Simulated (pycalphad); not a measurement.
**Freezing of Al-Sn-Zn alloys with rising Zn**

Computed with pycalphad from the COST 507 light-alloy database (1999), at 1 atm. The database dates from 1999; later assessments differ in places, in temperatures and in the compounds included. Phase fractions are per mole of atoms.

Scheil-Gulliver runs (no diffusion in the solid, steps of 2 K) beside full equilibrium.

| alloy | liquidus (K) | Scheil, half solid (K) | Scheil, 80 % solid (K) | Scheil, invariant end (K) | liquid left at that end | equilibrium solidus (K) |
|---|---|---|---|---|---|---|
| Al-6.24Sn-0.32Zn (at.%) | 900 | 881 | 860 | 471 | 0.01 | 500 |
| Al-6.24Sn-0.49Zn (at.%) | 899 | 880 | 858 | 471 | 0.02 | 499 |
| Al-6.24Sn-0.65Zn (at.%) | 899 | 879 | 856 | 471 | 0.02 | 497 |
| Al-6.24Sn-1.3Zn (at.%) | ? | ? | ? | 471 | ? | ? |

**Question.** Some entries are withheld; supply them.

**Answer.** 
- Al-6.24Sn-1.3Zn (at.%), liquidus (K): 897
- Al-6.24Sn-1.3Zn (at.%), Scheil, half solid (K): 876
- Al-6.24Sn-1.3Zn (at.%), Scheil, 80 % solid (K): 850
- Al-6.24Sn-1.3Zn (at.%), liquid left at that end: 0.04
- Al-6.24Sn-1.3Zn (at.%), equilibrium solidus (K): 493
